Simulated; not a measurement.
Band structure of Ca2Si (P1, 12 atoms in the cell).

```
CELL_PARAMETERS angstrom
      7.60545     0.00000     0.00000
      0.00000     4.83215     0.00000
      0.00000     0.00000     9.02186
ATOMIC_POSITIONS crystal
  Ca 0.32890 0.76291 0.06381
  Ca 0.65942 0.24652 0.93022
  Ca 0.16408 0.22973 0.57851
  Ca 0.84388 0.73467 0.43256
  Ca 0.01326 0.24622 0.17985
  Ca 0.98444 0.75966 0.82652
  Ca 0.47049 0.73997 0.67227
  Ca 0.52984 0.24929 0.33011
  Si 0.74453 0.25903 0.60254
  Si 0.25205 0.75366 0.38529
  Si 0.75189 0.76065 0.09306
  Si 0.25721 0.25769 0.90526
```

Method of the run: PBEsol, default PAW files made with PBE (plane waves).

Settings: basis.ecutwfc = 420 eV; kpoints.mp_grid.grid = 3 4 2; hamiltonian.xc = pbesol; hamiltonian.pseudopotentials = {kind: paw} (the program's default PAW files); scf.occupations.method = gaussian; scf.occupations.width = 0.05 eV; kpoints.band_path.npoints = 10.

The starting cell comes from a database of computed structures (which also holds hypothetical and non-ambient phases and stackings), without a prior relaxation at this level. Its atoms were displaced at random from the sites of space group no. 62.

**Question.** Predict the gap along the standard path and the places of the band edges.

**Answer.** The gap along the path is 0.21 eV, direct at Γ to within 0.01 eV.

Levels in eV from the top of the valence band on the path, bands 45 to 52:
```tsv
point	45	46	47	48	49	50	51	52
Γ	-0.68	-0.63	-0.47	0.00	0.21	0.93	1.14	1.20
X	-0.84	-0.81	-0.74	-0.64	0.54	0.62	0.99	1.04
S	-0.67	-0.64	-0.61	-0.58	0.97	1.04	1.06	1.14
Y	-0.79	-0.75	-0.55	-0.48	0.76	0.91	1.06	1.28
Z	-0.61	-0.51	-0.40	-0.28	0.67	0.80	1.34	1.39
U	-0.89	-0.87	-0.59	-0.57	0.33	0.34	0.91	0.95
R	-0.78	-0.74	-0.73	-0.68	0.72	0.76	0.88	0.92
T	-0.62	-0.60	-0.56	-0.54	0.91	1.03	1.07	1.26
```

Keys are those of the program.
